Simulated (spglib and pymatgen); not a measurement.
# Ce2SeS: a form to analyse

This cell was written in a non-standard basis with a shifted origin.

```xyz
4
Lattice="0.0000 4.1197 5.8274 -4.1197 0.0000 0.0000 0.0000 0.0000 5.8274" Properties=species:S:1:pos:R:3 pbc="T T T"
Ce    -0.1195     2.0469     6.2002
Ce    -2.1793     4.1067     9.1139
S     -2.1793     4.1067     6.2002
Se    -0.1195     2.0469     3.2865
```

Q: Find the space group, the conventional cell and the occupied Wyckoff positions.

A: Tetragonal, point group 4/mmm, Pearson symbol tP4; the primitive cell holds 4 atoms. Sites, in one of the equivalent choices of origin:

Space group P4/mmm (No. 123); a = b = 4.120 Å, c = 5.827 Å, α = β = γ = 90.00°

```tsv
atom	site	symmetry	x	y	z
Ce	1a	4/mmm	0.0000	0.0000	0.0000
Ce	1d	4/mmm	0.5000	0.5000	0.5000
Se	1c	4/mmm	0.5000	0.5000	0.0000
S	1b	4/mmm	0.0000	0.0000	0.5000
```

The structure is the DFT-relaxed one (GGA, GGA+U or r2SCAN) of Materials Project entry mp-1226737. Analysis: spglib and pymatgen, 0.01 Å.
